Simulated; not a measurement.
# Effort and miss along a sweep of scf.convergence.dr2_threshold: Sr5Sb3 (P6_3/mcm, 16 atoms in the cell)

Cell: a = 9.6199 Å, b = 9.6199 Å, c = 7.4915 Å, α = 90.00°, β = 90.00°, γ = 120.00°.

Method of the run: PBEsol, default PAW files made with PBE (plane waves).

Base settings: kpoints.mp_grid.grid = 2 2 3; hamiltonian.xc = pbesol; hamiltonian.pseudopotentials = {kind: paw} (the program's default PAW files); scf.occupations.method = cold; scf.occupations.width = 0.02 Ry.

Misses are taken against the tightest run, 1e-12 eV, which need not be fully converged itself.

The count of work is k-points × plane waves × bands × iterations; it is no time, and leaves out set-up, grids and terms that scale otherwise. 

The starting cell comes from a database of computed structures (which also holds hypothetical and non-ambient phases and stackings), without a prior relaxation at this level. Its lattice was rescaled by a random factor within 2.5 % of one. The run gives no clean gap (levels at the Fermi energy touch, overlap or are partly filled at this smearing), which alone does not show that the compound is a metal.

The runs (scf.convergence.dr2_threshold): 0.1 eV | 0.01 eV | 0.001 eV | 0.0001 eV | 1e-05 eV | 1e-06 eV | 1e-08 eV | 1e-10 eV | 1e-12 eV.

### Question
Which is the coarsest setting among those run that, with all tighter ones, holds the force on any atom within 0.05 eV/Å of the reference, and what does it save?

### Answer
0.01 eV, off by 0.023 eV/Å; it needs 0.23 of the reference's count of work.

### Question
Which is the coarsest setting among those run that, with all tighter ones, holds the force on any atom within 0.01 eV/Å of the reference, and what does it save?

### Answer
0.001 eV, off by 0.0051 eV/Å; it needs 0.31 of the reference's count of work.

### Question
What does the step from 0.1 eV to 1e-06 eV buy?

### Answer
It takes the miss in the force on any atom from 0.071 to 0.0001 eV/Å, for 3.5 times the count of work.

| scf.convergence.dr2_threshold | largest difference in the force on any atom (eV/Å) | count of work / reference |
|---|---|---|
| 0.1 eV | 0.071 | 0.15 |
| 0.01 eV | 0.023 | 0.23 |
| 0.001 eV | 0.005 | 0.31 |
| 0.0001 eV | 0.000 | 0.46 |
| 1e-05 eV | 0.000 | 0.46 |
| 1e-06 eV | 0.000 | 0.54 |
| 1e-08 eV | 0.000 | 0.69 |
| 1e-10 eV | 0.000 | 0.85 |
| 1e-12 eV | 0.000 | 1.0 |

Keys are those of the program.
